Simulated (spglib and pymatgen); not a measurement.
```cif
data_Mo2S20Ta8
_chemical_formula_sum 'Ta8 Mo2 S20'
_space_group_name_H-M_alt 'Cm'
_space_group_IT_number 8
_space_group_name_Hall 'C -2y'
_cell_length_a 27.91005
_cell_length_b 3.31307
_cell_length_c 6.63998
_cell_angle_alpha 90.000
_cell_angle_beta 100.281
_cell_angle_gamma 90.000
loop_
_atom_site_label
_atom_site_type_symbol
_atom_site_symmetry_multiplicity
_atom_site_Wyckoff_symbol
_atom_site_fract_x
_atom_site_fract_y
_atom_site_fract_z
_atom_site_occupancy
Ta1 Ta 2 a 0.13018 0.50000 0.76082 1
Ta2 Ta 2 a 0.23312 0.00000 0.96664 1
Ta3 Ta 2 a 0.33265 0.50000 0.16500 1
Ta4 Ta 2 a 0.43889 0.00000 0.37743 1
Mo1 Mo 2 a 0.03258 0.00000 0.56532 1
S1 S 2 a 0.48553 0.00000 0.71801 1
S2 S 2 a 0.28385 0.00000 0.31354 1
S3 S 2 a 0.38467 0.50000 0.50740 1
S4 S 2 a 0.08172 0.00000 0.90745 1
S5 S 2 a 0.18225 0.50000 0.10768 1
S6 S 2 a 0.11438 0.00000 0.48522 1
S7 S 2 a 0.21476 0.50000 0.68683 1
S8 S 2 a 0.31667 0.00000 0.88707 1
S9 S 2 a 0.41667 0.50000 0.09393 1
S10 S 2 a 0.01877 0.50000 0.29056 1
```

Question: Decompose the zone-centre vibrations into irreducible representations and say which are IR or Raman active.

Answer: Point group m, 15 atoms in the primitive cell, 45 modes. Γ = 30A' + 15A''. Acoustic: 2A' + A''. IR active: 28A' + 14A''. Raman active: 28A' + 14A''. Silent: none. (Labels as in phonopy's character tables, standard setting.)

Question: Can this crystal be polar, piezoelectric or chiral, and how many independent tensor components has it?

Answer: 
| Quantity | Result |
|---|---|
| Point group | m |
| Centre of inversion | no |
| Chiral (Sohncke) group | no |
| Spontaneous polarisation | allowed, components x, z |
| Dielectric tensor | 4 independent; non-zero ε11, ε22, ε33, ε13 |
| Piezoelectric tensor | 10 independent; non-zero d11, d12, d13, d15, d24, d26, d31, d32, d33, d35 |
| Elastic tensor | 13 independent; non-zero C11, C12, C13, C15, C22, C23, C25, C33, C35, C44, C46, C55, C66 |

(Cartesian frame: b along y, a along x; Voigt indices.)

The structure is the DFT-relaxed one (GGA, GGA+U or r2SCAN) of Materials Project entry mp-1218028. Worked out with spglib and pymatgen to 0.01 Å.
